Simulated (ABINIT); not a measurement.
**Beyond one shot: LiBr (Fm-3m)**

Wanted: G0W0 and self-consistent gaps of LiBr (Fm-3m), with the cost of the cycles.

Method: PBE and many-body steps on it, plane waves, in ABINIT 10.8.3.

Most raw output is cut from this account.

## (1) The starting structure

The structure is cubic, space group Fm-3m (No. 225). Conventional cell: a = 5.501 Å, b = 5.501 Å, c = 5.501 Å, α = 90.00°, β = 90.00°, γ = 90.00°. Nearest to Li lie 6 Br at 2.75 Å. Nearest to Br lie 6 Li at 2.75 Å. Farther neighbours and most contacts between anions are not listed.

The cell and positions come from the Crystallography Open Database and are kept as given unless a step says otherwise.

## (2) Empty states on the mesh, 4×4×4 mesh, 149 bands

This step: ABINIT 10.8.3; DFT, PBE, plane waves, norm-conserving pseudopotentials.

The sums over transitions need many empty states on a uniform mesh; this step solves for them.

File run.abi:

```
acell 3*1.0 Angstrom
rprim 
  0.000000000000 2.750650000000 2.750650000000
  2.750650000000 0.000000000000 2.750650000000
  2.750650000000 2.750650000000 0.000000000000
ntypat 2
znucl 3 35
natom 2
typat 1 2
xred 
  0.000000000000 0.000000000000 0.000000000000
  0.500000000000 0.500000000000 0.500000000000
pp_dirpath "pseudos"
pseudos "Li.upf, Br.upf"
ecut 33
ngkpt 4 4 4
nshiftk 1
shiftk 0 0 0
kptopt 1
chksymbreak 0
irdden 1
istwfk *1
nband 149
prtvol 0
optdriver 6
gwr_task "HDIAGO"
paral_kgb 0
occopt 1
indata_prefix "in"
outdata_prefix "out"
tmpdata_prefix "tmp"
```

Run with:

```console
> OMP_NUM_THREADS=1 mpirun -n 8 abinit run.abi > log
```

Run time: 10 s. Hardware: 8 MPI ranks of AMD EPYC 7R43, shared host; peak memory 3.3 GiB.

This step gave:

```yaml
gap: 4.938 eV
k_of_the_valence_top: 0, 0, 0
k_of_the_conduction_bottom: 0, 0, 0
least_direct_gap: 4.938 eV
k_points_computed: 8
lowest_point_of_the_top_converged_band_above_the_valence_top: 119.2589 eV
```

On this mesh the gap is 4.938 eV.

The density comes from a self-consistent run that is not shown.

## (3) Screening, 4×4×4 mesh, 141 bands, screening to 190.5 eV

The RPA dielectric matrix is built and inverted for each q.

This step: RPA screening on PBE, plane waves, norm-conserving pseudopotentials.

Edit run.abi of step 2 so:

```diff
@@ -20,10 +20,11 @@
 chksymbreak 0
-irdden 1
 istwfk *1
-nband 149
-prtvol 0
-optdriver 6
-gwr_task "HDIAGO"
-paral_kgb 0
 occopt 1
+irdwfk 1
+optdriver 3
+nband 141
+ecuteps 7
+inclvkb 2
+awtr 1
+symchi 1
 indata_prefix "in"
```

Wall time 7.9 s (8 MPI ranks); peak memory 1.2 GiB; 61 s of CPU time.

This step gave:

```
ε∞ with local fields, on this mesh, along the program's q direction : 3.340
the same without local fields                                       : 3.952
plasma frequency                                                    : 18.20 eV
plane waves in the screening matrix                                 : 259
```

Local fields lower ε∞ by 15 %. On a Γ-centred mesh this coarse the value itself is usually too large, while a short band sum pulls it down.

## (4) G0W0

The self-energy is evaluated for the states that the input lists, and the levels follow from it, in one-shot runs by the linearised quasiparticle equation.

This step: G0W0 on PBE, plane waves, norm-conserving pseudopotentials.

Edit run.abi of step 3 so:

```diff
@@ -23,8 +23,15 @@
 irdwfk 1
-optdriver 3
+optdriver 4
 nband 141
+gwcalctyp 0
+ecutsigx 33
+symsigma 1
+nkptgw 1
+kptgw 
+  0.0000000000 0.0000000000 0.0000000000
+bdgw 
+  3 9
 ecuteps 7
-inclvkb 2
-awtr 1
-symchi 1
+irdscr 1
+ppmodel 1
 indata_prefix "in"
```

Elapsed: 5.8 s, on 8 MPI ranks; peak memory 1.1 GiB; 44 s of CPU time.

This step gave:

```
G0W0 gap on the points computed              : 7.073 eV
starting gap on the mesh                     : 4.938 eV
k of the valence top                         : 0, 0, 0
k of the conduction bottom                   : 0, 0, 0
Z at the valence top                         : 0.805
Z at the conduction bottom                   : 0.839
least direct G0W0 gap on the computed points : 7.073 eV
```

The gap on the mesh goes from 4.94 eV to 7.07 eV, a correction of +2.13 eV.

## (5) QSGW, cycle 1

This step: QSGW on PBE, plane waves, norm-conserving pseudopotentials.

Edit run.abi of step 4 so:

```diff
@@ -25,10 +25,24 @@
 nband 141
-gwcalctyp 0
+gwcalctyp 28
 ecutsigx 33
-symsigma 1
-nkptgw 1
+symsigma 0
+nkptgw 8
 kptgw 
   0.0000000000 0.0000000000 0.0000000000
+  0.2500000000 0.0000000000 0.0000000000
+  0.5000000000 0.0000000000 0.0000000000
+  0.2500000000 0.2500000000 0.0000000000
+  0.5000000000 0.2500000000 0.0000000000
+  -0.2500000000 0.2500000000 0.0000000000
+  0.5000000000 0.5000000000 0.0000000000
+  -0.2500000000 0.5000000000 0.2500000000
 bdgw 
-  3 9
+  1 15
+  1 15
+  1 15
+  1 15
+  1 15
+  1 15
+  1 15
+  1 15
 ecuteps 7
@@ -36,2 +50,3 @@
 ppmodel 1
+rhoqpmix 0.3
 indata_prefix "in"
```

Run time: 2.4 min. Hardware: 8 MPI ranks; peak memory 2.3 GiB; 19 min of CPU time.

Numbers from this step:

| Property | Result |
| --- | --- |
| quasiparticle gap on the mesh | 7.559 eV |
| gap of the density functional on the mesh | 4.938 eV |
| k of the valence top | 0, 0, 0 |
| k of the conduction bottom | 0, 0, 0 |
| Z at the valence top | 1 |
| Z at the conduction bottom | 1 |
| least direct quasiparticle gap on the computed points | 7.559 eV |

Against G0W0 in ABINIT (4×4×4 mesh, 141 bands, screening to 190.5 eV, Godby-Needs plasmon pole), the gap moves by +0.486 eV.

## (6) Screening, 4×4×4 mesh, 141 bands, screening to 190.5 eV

This step: RPA screening on PBE, plane waves, norm-conserving pseudopotentials.

File run.abi:

```
acell 3*1.0 Angstrom
rprim 
  0.000000000000 2.750650000000 2.750650000000
  2.750650000000 0.000000000000 2.750650000000
  2.750650000000 2.750650000000 0.000000000000
ntypat 2
znucl 3 35
natom 2
typat 1 2
xred 
  0.000000000000 0.000000000000 0.000000000000
  0.500000000000 0.500000000000 0.500000000000
pp_dirpath "pseudos"
pseudos "Li.upf, Br.upf"
ecut 33
ngkpt 4 4 4
nshiftk 1
shiftk 0 0 0
kptopt 1
chksymbreak 0
istwfk *1
occopt 1
irdwfk 1
optdriver 3
nband 141
ecuteps 7
inclvkb 2
awtr 1
symchi 1
gwcalctyp 28
mbpt_sciss 2.803 eV
nqptdm 1
qptdm 
  0 0 0
indata_prefix "in"
outdata_prefix "out"
tmpdata_prefix "tmp"
```

It took 2.9 s on 8 MPI ranks; peak memory 0.15 GiB.

Numbers from this step:

```
ε∞ with local fields, on this mesh, along the program's q direction : 2.793
the same without local fields                                       : 3.203
plasma frequency                                                    : 18.20 eV
plane waves in the screening matrix                                 : 259
```

This screening uses the functional's bands under a rigid shift, the mean opening of the cycle before.

## (7) Screening, 4×4×4 mesh, 141 bands, screening to 190.5 eV

This step: RPA screening on PBE from quasiparticle energies and orbitals, plane waves, norm-conserving pseudopotentials.

Edit run.abi of step 6 so:

```diff
@@ -29,7 +29,13 @@
 symchi 1
+irdqps 1
 gwcalctyp 28
-mbpt_sciss 2.803 eV
-nqptdm 1
+nqptdm 7
 qptdm 
-  0 0 0
+  0.2500000000 0.0000000000 0.0000000000
+  0.5000000000 0.0000000000 0.0000000000
+  0.2500000000 0.2500000000 0.0000000000
+  0.5000000000 0.2500000000 0.0000000000
+  -0.2500000000 0.2500000000 0.0000000000
+  0.5000000000 0.5000000000 0.0000000000
+  -0.2500000000 0.5000000000 0.2500000000
 indata_prefix "in"
```

File mrgscr.stdin:

```
2
merged
q0_SCR
out_SCR
1
```

Run with:

```console
> OMP_NUM_THREADS=1 mpirun -n 8 abinit run.abi > log; mrgscr < mrgscr.stdin
```

Wall time 8 s (8 MPI ranks); peak memory 1.1 GiB.

This step gave:

```yaml
plasma_frequency: 18.20 eV
plane_waves_in_the_screening_matrix: 259
```

This screening reads the quasiparticle levels of the cycle before.

## (8) QSGW, cycle 2

The corrected levels of the last cycle go back in.

This step: QSGW on PBE, plane waves, norm-conserving pseudopotentials.

Edit run.abi of step 7 so:

```diff
@@ -23,12 +23,10 @@
 irdwfk 1
-optdriver 3
+optdriver 4
 nband 141
-ecuteps 7
-inclvkb 2
-awtr 1
-symchi 1
-irdqps 1
 gwcalctyp 28
-nqptdm 7
-qptdm 
+ecutsigx 33
+symsigma 0
+nkptgw 8
+kptgw 
+  0.0000000000 0.0000000000 0.0000000000
   0.2500000000 0.0000000000 0.0000000000
@@ -40,2 +38,16 @@
   -0.2500000000 0.5000000000 0.2500000000
+bdgw 
+  1 15
+  1 15
+  1 15
+  1 15
+  1 15
+  1 15
+  1 15
+  1 15
+ecuteps 7
+irdscr 1
+ppmodel 1
+irdqps 1
+rhoqpmix 0.3
 indata_prefix "in"
```

Run with:

```console
> OMP_NUM_THREADS=1 mpirun -n 8 abinit run.abi > log
```

The job ended after 2.4 min (8 MPI ranks; peak memory 2.3 GiB).

Numbers from this step:

```
quasiparticle gap on the mesh                         : 7.939 eV
gap of the density functional on the mesh             : 4.938 eV
k of the valence top                                  : 0, 0, 0
k of the conduction bottom                            : 0, 0, 0
least direct quasiparticle gap on the computed points : 7.939 eV
```

Against the cycle before, the gap moves by +0.380 eV.

## (9) Screening, 4×4×4 mesh, 141 bands, screening to 190.5 eV

This step: RPA screening on PBE, plane waves, norm-conserving pseudopotentials.

File run.abi:

```
acell 3*1.0 Angstrom
rprim 
  0.000000000000 2.750650000000 2.750650000000
  2.750650000000 0.000000000000 2.750650000000
  2.750650000000 2.750650000000 0.000000000000
ntypat 2
znucl 3 35
natom 2
typat 1 2
xred 
  0.000000000000 0.000000000000 0.000000000000
  0.500000000000 0.500000000000 0.500000000000
pp_dirpath "pseudos"
pseudos "Li.upf, Br.upf"
ecut 33
ngkpt 4 4 4
nshiftk 1
shiftk 0 0 0
kptopt 1
chksymbreak 0
istwfk *1
occopt 1
irdwfk 1
optdriver 3
nband 141
ecuteps 7
inclvkb 2
awtr 1
symchi 1
gwcalctyp 28
mbpt_sciss 3.182 eV
nqptdm 1
qptdm 
  0 0 0
indata_prefix "in"
outdata_prefix "out"
tmpdata_prefix "tmp"
```

It took 2.9 s on 8 MPI ranks; peak memory 0.14 GiB; 21 s of CPU time.

Numbers from this step:

* ε∞ with local fields, on this mesh, along the program's q direction: 2.739
* the same without local fields: 3.131
* plasma frequency: 18.20 eV
* plane waves in the screening matrix: 259

This screening uses the functional's bands under a rigid shift, the mean opening of the cycle before.

## (10) Screening, 4×4×4 mesh, 141 bands, screening to 190.5 eV

This step: RPA screening on PBE from quasiparticle energies and orbitals, plane waves, norm-conserving pseudopotentials.

Edit run.abi of step 9 so:

```diff
@@ -29,7 +29,13 @@
 symchi 1
+irdqps 1
 gwcalctyp 28
-mbpt_sciss 3.182 eV
-nqptdm 1
+nqptdm 7
 qptdm 
-  0 0 0
+  0.2500000000 0.0000000000 0.0000000000
+  0.5000000000 0.0000000000 0.0000000000
+  0.2500000000 0.2500000000 0.0000000000
+  0.5000000000 0.2500000000 0.0000000000
+  -0.2500000000 0.2500000000 0.0000000000
+  0.5000000000 0.5000000000 0.0000000000
+  -0.2500000000 0.5000000000 0.2500000000
 indata_prefix "in"
```

mrgscr.stdin is that of step 7.

Run with:

```console
> OMP_NUM_THREADS=1 mpirun -n 8 abinit run.abi > log; mrgscr < mrgscr.stdin
```

Elapsed: 7.5 s, on 8 MPI ranks; peak memory 1.1 GiB.

This step gave:

| Quantity | Value |
| --- | --- |
| plasma frequency | 18.20 eV |
| plane waves in the screening matrix | 259 |

This screening reads the quasiparticle levels of the cycle before.

## (11) QSGW, cycle 3

This step: QSGW on PBE, plane waves, norm-conserving pseudopotentials.

Edit run.abi of step 10 so:

```diff
@@ -23,12 +23,10 @@
 irdwfk 1
-optdriver 3
+optdriver 4
 nband 141
-ecuteps 7
-inclvkb 2
-awtr 1
-symchi 1
-irdqps 1
 gwcalctyp 28
-nqptdm 7
-qptdm 
+ecutsigx 33
+symsigma 0
+nkptgw 8
+kptgw 
+  0.0000000000 0.0000000000 0.0000000000
   0.2500000000 0.0000000000 0.0000000000
@@ -40,2 +38,16 @@
   -0.2500000000 0.5000000000 0.2500000000
+bdgw 
+  1 15
+  1 15
+  1 15
+  1 15
+  1 15
+  1 15
+  1 15
+  1 15
+ecuteps 7
+irdscr 1
+ppmodel 1
+irdqps 1
+rhoqpmix 0.3
 indata_prefix "in"
```

Run with:

```console
> OMP_NUM_THREADS=1 mpirun -n 8 abinit run.abi > log
```

Wall time 2.4 min (8 MPI ranks); peak memory 2.3 GiB.

Numbers from this step:

```
quasiparticle gap on the mesh                         : 8.093 eV
gap of the density functional on the mesh             : 4.938 eV
k of the valence top                                  : 0, 0, 0
k of the conduction bottom                            : 0, 0, 0
least direct quasiparticle gap on the computed points : 8.093 eV
```

Against the cycle before, the gap moves by +0.154 eV.

## (12) Screening, 4×4×4 mesh, 141 bands, screening to 190.5 eV

This step: RPA screening on PBE, plane waves, norm-conserving pseudopotentials.

File run.abi:

```
acell 3*1.0 Angstrom
rprim 
  0.000000000000 2.750650000000 2.750650000000
  2.750650000000 0.000000000000 2.750650000000
  2.750650000000 2.750650000000 0.000000000000
ntypat 2
znucl 3 35
natom 2
typat 1 2
xred 
  0.000000000000 0.000000000000 0.000000000000
  0.500000000000 0.500000000000 0.500000000000
pp_dirpath "pseudos"
pseudos "Li.upf, Br.upf"
ecut 33
ngkpt 4 4 4
nshiftk 1
shiftk 0 0 0
kptopt 1
chksymbreak 0
istwfk *1
occopt 1
irdwfk 1
optdriver 3
nband 141
ecuteps 7
inclvkb 2
awtr 1
symchi 1
gwcalctyp 28
mbpt_sciss 3.332 eV
nqptdm 1
qptdm 
  0 0 0
indata_prefix "in"
outdata_prefix "out"
tmpdata_prefix "tmp"
```

Run time: 3 s. Hardware: 8 MPI ranks; peak memory 0.14 GiB.

This step gave:

- ε∞ with local fields, on this mesh, along the program's q direction: 2.719
- the same without local fields: 3.104
- plasma frequency: 18.20 eV
- plane waves in the screening matrix: 259

This screening uses the functional's bands under a rigid shift, the mean opening of the cycle before.

## (13) Screening, 4×4×4 mesh, 141 bands, screening to 190.5 eV

This step: RPA screening on PBE from quasiparticle energies and orbitals, plane waves, norm-conserving pseudopotentials.

Edit run.abi of step 12 so:

```diff
@@ -29,7 +29,13 @@
 symchi 1
+irdqps 1
 gwcalctyp 28
-mbpt_sciss 3.332 eV
-nqptdm 1
+nqptdm 7
 qptdm 
-  0 0 0
+  0.2500000000 0.0000000000 0.0000000000
+  0.5000000000 0.0000000000 0.0000000000
+  0.2500000000 0.2500000000 0.0000000000
+  0.5000000000 0.2500000000 0.0000000000
+  -0.2500000000 0.2500000000 0.0000000000
+  0.5000000000 0.5000000000 0.0000000000
+  -0.2500000000 0.5000000000 0.2500000000
 indata_prefix "in"
```

mrgscr.stdin is that of step 10.

Run with:

```console
> OMP_NUM_THREADS=1 mpirun -n 8 abinit run.abi > log; mrgscr < mrgscr.stdin
```

It took 7.5 s on 8 MPI ranks; peak memory 1.1 GiB; 57 s of CPU time.

This step gave:

```yaml
plasma_frequency: 18.20 eV
plane_waves_in_the_screening_matrix: 259
```

This screening reads the quasiparticle levels of the cycle before.

## (14) QSGW, cycle 4

This step: QSGW on PBE, plane waves, norm-conserving pseudopotentials.

Edit run.abi of step 13 so:

```diff
@@ -23,12 +23,10 @@
 irdwfk 1
-optdriver 3
+optdriver 4
 nband 141
-ecuteps 7
-inclvkb 2
-awtr 1
-symchi 1
-irdqps 1
 gwcalctyp 28
-nqptdm 7
-qptdm 
+ecutsigx 33
+symsigma 0
+nkptgw 8
+kptgw 
+  0.0000000000 0.0000000000 0.0000000000
   0.2500000000 0.0000000000 0.0000000000
@@ -40,2 +38,16 @@
   -0.2500000000 0.5000000000 0.2500000000
+bdgw 
+  1 15
+  1 15
+  1 15
+  1 15
+  1 15
+  1 15
+  1 15
+  1 15
+ecuteps 7
+irdscr 1
+ppmodel 1
+irdqps 1
+rhoqpmix 0.3
 indata_prefix "in"
```

Run with:

```console
> OMP_NUM_THREADS=1 mpirun -n 8 abinit run.abi > log
```

The job ended after 2.5 min (8 MPI ranks; peak memory 2.3 GiB; 20 min of CPU time).

Numbers from this step:

```
quasiparticle gap on the mesh                         : 8.127 eV
gap of the density functional on the mesh             : 4.938 eV
k of the valence top                                  : 0, 0, 0
k of the conduction bottom                            : 0, 0, 0
least direct quasiparticle gap on the computed points : 8.127 eV
```

Against the cycle before, the gap moves by +0.034 eV.

## (15) Screening, 4×4×4 mesh, 141 bands, screening to 190.5 eV

This step: RPA screening on PBE, plane waves, norm-conserving pseudopotentials.

File run.abi:

```
acell 3*1.0 Angstrom
rprim 
  0.000000000000 2.750650000000 2.750650000000
  2.750650000000 0.000000000000 2.750650000000
  2.750650000000 2.750650000000 0.000000000000
ntypat 2
znucl 3 35
natom 2
typat 1 2
xred 
  0.000000000000 0.000000000000 0.000000000000
  0.500000000000 0.500000000000 0.500000000000
pp_dirpath "pseudos"
pseudos "Li.upf, Br.upf"
ecut 33
ngkpt 4 4 4
nshiftk 1
shiftk 0 0 0
kptopt 1
chksymbreak 0
istwfk *1
occopt 1
irdwfk 1
optdriver 3
nband 141
ecuteps 7
inclvkb 2
awtr 1
symchi 1
gwcalctyp 28
mbpt_sciss 3.364 eV
nqptdm 1
qptdm 
  0 0 0
indata_prefix "in"
outdata_prefix "out"
tmpdata_prefix "tmp"
```

Run time: 3 s. Hardware: 8 MPI ranks; peak memory 0.58 GiB.

This step gave:

```
ε∞ with local fields, on this mesh, along the program's q direction : 2.715
the same without local fields                                       : 3.099
plasma frequency                                                    : 18.20 eV
plane waves in the screening matrix                                 : 259
```

This screening uses the functional's bands under a rigid shift, the mean opening of the cycle before.

## (16) Screening, 4×4×4 mesh, 141 bands, screening to 190.5 eV

This step: RPA screening on PBE from quasiparticle energies and orbitals, plane waves, norm-conserving pseudopotentials.

Edit run.abi of step 15 so:

```diff
@@ -29,7 +29,13 @@
 symchi 1
+irdqps 1
 gwcalctyp 28
-mbpt_sciss 3.364 eV
-nqptdm 1
+nqptdm 7
 qptdm 
-  0 0 0
+  0.2500000000 0.0000000000 0.0000000000
+  0.5000000000 0.0000000000 0.0000000000
+  0.2500000000 0.2500000000 0.0000000000
+  0.5000000000 0.2500000000 0.0000000000
+  -0.2500000000 0.2500000000 0.0000000000
+  0.5000000000 0.5000000000 0.0000000000
+  -0.2500000000 0.5000000000 0.2500000000
 indata_prefix "in"
```

mrgscr.stdin is that of step 13.

Run with:

```console
> OMP_NUM_THREADS=1 mpirun -n 8 abinit run.abi > log; mrgscr < mrgscr.stdin
```

It took 7.6 s on 8 MPI ranks; peak memory 1.1 GiB; 59 s of CPU time.

Numbers from this step:

```
plasma frequency                    : 18.20 eV
plane waves in the screening matrix : 259
```

This screening reads the quasiparticle levels of the cycle before.

## (17) QSGW, cycle 5

This step: QSGW on PBE, plane waves, norm-conserving pseudopotentials.

Edit run.abi of step 16 so:

```diff
@@ -23,12 +23,10 @@
 irdwfk 1
-optdriver 3
+optdriver 4
 nband 141
-ecuteps 7
-inclvkb 2
-awtr 1
-symchi 1
-irdqps 1
 gwcalctyp 28
-nqptdm 7
-qptdm 
+ecutsigx 33
+symsigma 0
+nkptgw 8
+kptgw 
+  0.0000000000 0.0000000000 0.0000000000
   0.2500000000 0.0000000000 0.0000000000
@@ -40,2 +38,16 @@
   -0.2500000000 0.5000000000 0.2500000000
+bdgw 
+  1 15
+  1 15
+  1 15
+  1 15
+  1 15
+  1 15
+  1 15
+  1 15
+ecuteps 7
+irdscr 1
+ppmodel 1
+irdqps 1
+rhoqpmix 0.3
 indata_prefix "in"
```

Run with:

```console
> OMP_NUM_THREADS=1 mpirun -n 8 abinit run.abi > log
```

The job ended after 2.5 min (8 MPI ranks; peak memory 2.1 GiB).

This step gave:

```yaml
quasiparticle_gap_on_the_mesh: 8.126 eV
gap_of_the_density_functional_on_the_mesh: 4.938 eV
k_of_the_valence_top: 0, 0, 0
k_of_the_conduction_bottom: 0, 0, 0
least_direct_quasiparticle_gap_on_the_computed_points: 8.126 eV
```

Against the cycle before, the gap moves by −0.001 eV.

## (18) The runs together

Times are wall times on 8 MPI ranks of AMD EPYC 7R43, shared host, good to a factor of about two. A run's time includes the screening step that it read.

```tsv
run	mesh	bands	screening cutoff (eV)	DFT gap (eV)	gap on the mesh (eV)	direct (eV)	ε∞ used	time
G0W0	4×4×4	141	190.5	4.938	7.073	7.073	3.34	14 s
QSGW, cycle 1	4×4×4	141	190.5	4.938	7.559	7.559	3.34	2.6 min
QSGW, cycle 2	4×4×4	141	190.5	4.938	7.939	7.939	2.79	2.6 min
QSGW, cycle 3	4×4×4	141	190.5	4.938	8.093	8.093	2.74	2.6 min
QSGW, cycle 4	4×4×4	141	190.5	4.938	8.127	8.127	2.72	2.6 min
QSGW, cycle 5	4×4×4	141	190.5	4.938	8.126	8.126	2.72	2.6 min
```

## (19) What came out

| Property | Result |
| --- | --- |
| G0W0 | 7.073 eV |
| QSGW, cycle 1 | 7.559 eV |
| QSGW, cycle 2 | 7.939 eV |
| QSGW, cycle 3 | 8.093 eV |
| QSGW, cycle 4 | 8.127 eV |
| QSGW, cycle 5 | 8.126 eV |
| known limits | not at the basis limit; no spin-orbit coupling; coarse k mesh |

**Reading.** Only the bands that the input lists are updated; the others, empty or deep, keep the functional's energies or take a rigid shift. QSGW ends at 8.13 eV, +1.05 eV from G0W0, after 5 cycles that took 13 min beside the first screening; the last moved the gap by 0.001 eV. Bands and cutoff are finite, so the gap is not at the basis limit. The miss can reach some tenths of an eV and take either sign; the mesh is an error of its own. The 4×4×4 mesh is coarse for this cell, which bears on the long-range parts of exchange and screening. In the updated screening the q = 0 part is built from Kohn-Sham bands under a rigid shift, the other q from the quasiparticle levels. The many-body steps are scalar-relativistic: spin-orbit coupling is not in them.

[Paths, hosts, dates, memory and timing lines, banners, echoed tables and standing remarks are left out of the program output.]

[Logs are printed without paths, hosts, clocks, repeated set-up lines and the standing remarks that a program may print on its own settings, such as how far it seeks lower states.]

[Runs of the session that timed out or met a known fault of the program may be left out.]

[Hosts, paths, dates, database ids (printed as entryN), source tags and the programs' standing remarks are cut or masked in the printed files.]

[G0W0 gaps are taken among the corrected bands and points alone; a level outside them can change the order at an edge.]

[Where the unnamed code stands beside ABINIT at settings called matched, ABINIT's density can come from a denser mesh and the files from another edition; pairs whose starting gaps differed by over 0.03 eV were left out, so agreement reads better than it is.]
